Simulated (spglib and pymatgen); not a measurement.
```cif
data_B2Sn6Zr10
_chemical_formula_sum 'Zr10 Sn6 B2'
_space_group_name_H-M_alt 'P63/mcm'
_space_group_IT_number 193
_space_group_name_Hall '-P 6c 2'
_cell_length_a 8.55115
_cell_length_b 8.55115
_cell_length_c 5.83921
_cell_angle_alpha 90.000
_cell_angle_beta 90.000
_cell_angle_gamma 120.000
loop_
_atom_site_label
_atom_site_type_symbol
_atom_site_symmetry_multiplicity
_atom_site_Wyckoff_symbol
_atom_site_fract_x
_atom_site_fract_y
_atom_site_fract_z
_atom_site_occupancy
Zr1 Zr 4 d 0.33333 0.66667 0.00000 1
Zr2 Zr 6 g 0.22861 0.22861 0.25000 1
Sn1 Sn 6 g 0.60114 0.60114 0.25000 1
B1 B 2 b 0.00000 0.00000 0.00000 1
```

Problem. How many optical modes are there at Γ, of which symmetry, and which show in IR and Raman spectra?

Solution. Point group 6/mmm, 18 atoms in the primitive cell, 54 modes. Γ = 2A1g + 3A2g + B1g + 2B2g + 3E1g + 5E2g + 4A2u + 4B1u + 2B2u + 6E1u + 4E2u. Acoustic: A2u + E1u. IR active: 3A2u + 5E1u. Raman active: 2A1g + 3E1g + 5E2g. Silent: 3A2g + B1g + 2B2g + 4B1u + 2B2u + 4E2u. (Labels as in phonopy's character tables, standard setting.)

The structure is the DFT-relaxed one (GGA, GGA+U or r2SCAN) of Materials Project entry mp-1188408. By spglib and pymatgen, symprec 0.01 Å.
